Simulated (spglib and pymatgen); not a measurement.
Space group Pnma (No. 62); a = 5.499 Å, b = 7.391 Å, c = 5.154 Å, α = β = γ = 90.00°

```json
[
 {"atom": "Dy", "site": "4c", "symmetry": ".m.", "x": "0.0735", "y": "0.2500", "z": "0.9804"},
 {"atom": "Ni", "site": "4b", "symmetry": "-1", "x": "0.0000", "y": "0.0000", "z": "0.5000"},
 {"atom": "O", "site": "8d", "symmetry": "1", "x": "0.1971", "y": "0.5499", "z": "0.1954"},
 {"atom": "O", "site": "4c", "symmetry": ".m.", "x": "0.4730", "y": "0.2500", "z": "0.0988"}
]
```

**Question.** Do the factor-group analysis of the Γ-point phonons.

**Answer.** Point group mmm, 20 atoms in the primitive cell, 60 modes. Γ = 7Ag + 5B1g + 7B2g + 5B3g + 8Au + 10B1u + 8B2u + 10B3u. Acoustic: B1u + B2u + B3u. IR active: 9B1u + 7B2u + 9B3u. Raman active: 7Ag + 5B1g + 7B2g + 5B3g. Silent: 8Au. (Labels as in phonopy's character tables, standard setting.)

The structure is the DFT-relaxed one (GGA, GGA+U or r2SCAN) of Materials Project entry mp-19265. Worked out with spglib and pymatgen to 0.01 Å.
